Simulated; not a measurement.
Unnamed-code run on Rb2Te (Fm-3m, 3 atoms in the cell): self-consistent single point.

Method: PBE0, default PAW files made with PBE (plane waves; the unnamed code).

```
Rb2Te
1.0
    0.00000     4.34532     4.34532
    4.34532     0.00000     4.34532
    4.34532     4.34532     0.00000
Rb Te
2 1
Direct
  0.25000   0.25000   0.25000
  0.75000   0.75000   0.75000
  0.00000   0.00000   0.00000
```

Reference input (self-consistent single point, DFT, HSE06, plane waves, default PAW files made with PBE): basis.ecutwfc = 30.9 Ry; kpoints.mp_grid.grid = 5 5 5; hamiltonian.xc = hse06; hamiltonian.pseudopotentials = {kind: paw} (the program's default PAW files); scf.occupations.method = fixed. This run's input differs from it in these lines:

Input for the unnamed code:
```diff
@@ -14,3 +14,3 @@
 hamiltonian:
-  xc: hse06
+  xc: pbe0
   pseudopotentials: { kind: paw }
```

The program printed (abridged):

```
   [... inner SCF lines left out ...]
SCF 1 stopped early in 3 iterations: F = -13517.684849 eV  dr2 = 5.72e-6
Functional: x = 0.75 pbe(κ = 0.804, μ = 0.2195149727645171) + 0.25 exact, c = pbe(β = 0.06672455060314922)
Exchange kernel: α = 0.2500, full range, Wigner–Seitz truncation, v(0) = 25976.6257 eV·Å³, q-mesh 5×5×5, nearest image of the exchange supercell L = 30.73 Å, …
SCF 2 stopped early in 6 iterations: F = -13526.151093 eV  dr2 = 3.22e-6
hybrid outer 1: dexx = +7.021e-3 eV, tail = 4.97e-5 eV
Exchange kernel: α = 0.2500, full range, Wigner–Seitz truncation, v(0) = 25976.6257 eV·Å³, q-mesh 5×5×5, nearest image of the exchange supercell L = 30.73 Å, …
SCF 3 converged in 4 iterations: F = -13526.151156 eV  dr2 = 1.44e-9
hybrid outer 2: dexx = +2.627e-7 eV, tail = 8.02e-9 eV, Δε = 1.98e-3 eV (about 6.68e-5 eV left of the loop's levels)
solve of the band table under the exchange operator …
hybrid SCF converged: 2 outer / 10 inner (+3 warm-up), last move |dexx| = 2.63e-7 eV, tail = 8.02e-9 eV
Stability not checked (fock_operator)
Free energy (F): -13526.151156 eV
Frozen-core exchange: fock
Internal energy: -13526.151156 eV  (E = F + TS)
E sigma→0 (E₀):  -13526.151156 eV
Fermi energy:    1.602968 eV
--- Forces (eV/Å), atoms counted from 1 ---
  atom   1  Rb     0.00000000     0.00000000    -0.00000000
   [... zero for the other atoms too ...]
--- Stress (GPa, compression-positive) ---
       -0.525084       0.000000      -0.000000
       -0.000000      -0.525084      -0.000000
       -0.000000      -0.000000      -0.525084
  P = ⅓ Tr σ = -0.5251 GPa (-5.251 kbar)
  The stress holds the Pulay correction. Without it, at fixed plane waves, as pw.x and ABINIT print it: P = -0.5313 GPa
```

The run converged, with 13 iterations in all over 3 SCF loops. Against the reference run the pressure moves little (-0.51 to -0.53 GPa) and the gap on the mesh goes from 2.575 to 3.238 eV.

The starting cell comes from a database of computed structures (which also holds hypothetical and non-ambient phases and stackings), without a prior relaxation at this level. Its lattice was rescaled by a random factor within 2.5 % of one. Spin-orbit coupling is off. The unnamed code's pressure includes its estimate of the finite-basis (Pulay) stress.

Cost on one core of a shared machine: roughly 2 min.
